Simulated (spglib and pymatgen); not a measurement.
Consider the following.

```xyz
22
Lattice="-4.3106 4.3106 4.3106 4.3106 -4.3106 4.3106 4.3106 4.3106 -4.3106" Properties=species:S:1:pos:R:3 pbc="T T T"
Lu     0.0000     0.0000     6.1806
Lu     0.0000     0.0000     2.4407
Lu     6.1806     0.0000     0.0000
Lu     2.4407     0.0000     0.0000
Lu     0.0000     6.1806     0.0000
Lu     0.0000     2.4407     0.0000
Si     2.1553     2.1553    -2.1553
Si     2.1553    -2.1553     2.1553
Si     2.1553     2.1553     2.1553
Si    -2.1553     2.1553     2.1553
Ni     2.8589     2.8589     0.0000
Ni     1.4517     1.4517     4.3106
Ni     5.7624     2.8589     0.0000
Ni     2.8589     5.7624     0.0000
Ni     0.0000     2.8589     2.8589
Ni     4.3106     1.4517     1.4517
Ni     0.0000     5.7624     2.8589
Ni     0.0000     2.8589     5.7624
Ni     2.8589     0.0000     2.8589
Ni     1.4517     4.3106     1.4517
Ni     2.8589     0.0000     5.7624
Ni     5.7624     0.0000     2.8589
```

### Question
What is the symmetry of this crystal? Give space group, standard cell and sites.

### Answer
Cubic, point group m-3m, Pearson symbol cI44; the primitive cell holds 22 atoms. Sites, in one of the equivalent choices of origin:

Space group Im-3m (No. 229); a = 8.6213 Å, b = 8.6213 Å, c = 8.6213 Å, α = 90.00°, β = 90.00°, γ = 90.00°

```json
[
 {"atom": "Lu", "site": "12e", "symmetry": "4m.m", "x": "0.0000", "y": "0.0000", "z": "0.2831"},
 {"atom": "Si", "site": "8c", "symmetry": ".-3m", "x": "0.2500", "y": "0.2500", "z": "0.2500"},
 {"atom": "Ni", "site": "24h", "symmetry": "m.m2", "x": "0.0000", "y": "0.3316", "z": "0.3316"}
]
```

Coordinates from mp-1191707 of the Materials Project (computed, not measured). By spglib and pymatgen, symprec 0.01 Å.
